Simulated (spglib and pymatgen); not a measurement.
# YbAl7Au3 in R-3c

```cif
data_Al42Au18Yb6
_chemical_formula_sum 'Yb6 Al42 Au18'
_space_group_name_H-M_alt 'R-3c :H'
_space_group_IT_number 167
_space_group_name_Hall '-R 3 2"c'
_cell_length_a 8.08139
_cell_length_b 8.08139
_cell_length_c 21.44010
_cell_angle_alpha 90.000
_cell_angle_beta 90.000
_cell_angle_gamma 120.000
loop_
_atom_site_label
_atom_site_type_symbol
_atom_site_symmetry_multiplicity
_atom_site_Wyckoff_symbol
_atom_site_fract_x
_atom_site_fract_y
_atom_site_fract_z
_atom_site_occupancy
Yb1 Yb 6 b 0.00000 0.00000 0.00000 1
Al1 Al 36 f 0.19672 0.20706 0.13753 1
Al2 Al 6 a 0.00000 0.00000 0.25000 1
Au1 Au 18 e 0.32488 0.32488 0.25000 1
```

**Question.** Do the factor-group analysis of the Γ-point phonons.

**Answer.** Point group -3m, 22 atoms in the primitive cell, 66 modes. Γ = 4A1g + 6A2g + 10Eg + 5A1u + 7A2u + 12Eu. Acoustic: A2u + Eu. IR active: 6A2u + 11Eu. Raman active: 4A1g + 10Eg. Silent: 6A2g + 5A1u. (Labels as in phonopy's character tables, standard setting.)

Structure: Materials Project mp-16625, relaxed with DFT. Worked out with spglib and pymatgen to 0.01 Å.
